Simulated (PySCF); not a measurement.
Gas-phase reaction: CH2 + C3H8 → 2 C2H5

Energies from PySCF, thermal terms from the rigid-rotor harmonic-oscillator model, ideal gas at 1 bar. Table values come from the NASA 1993 polynomials. † marks an energy on the PBE0/def2-TZVP geometry and frequencies. Open shells (unrestricted): CH2 (multiplicity 3), C2H5 (multiplicity 2); the rest are closed-shell singlets. The table's entry may be an old estimate for CH2, C2H5 (not checked at source).

PBE0/def2-QZVP† gives ΔH°(298 K) = -58.9 kJ.

Task: What does M06-2X/def2-TZVP† give, and where does the table lie?

Result: M06-2X/def2-TZVP†: -38.2 kJ. Table: -46.8 kJ.
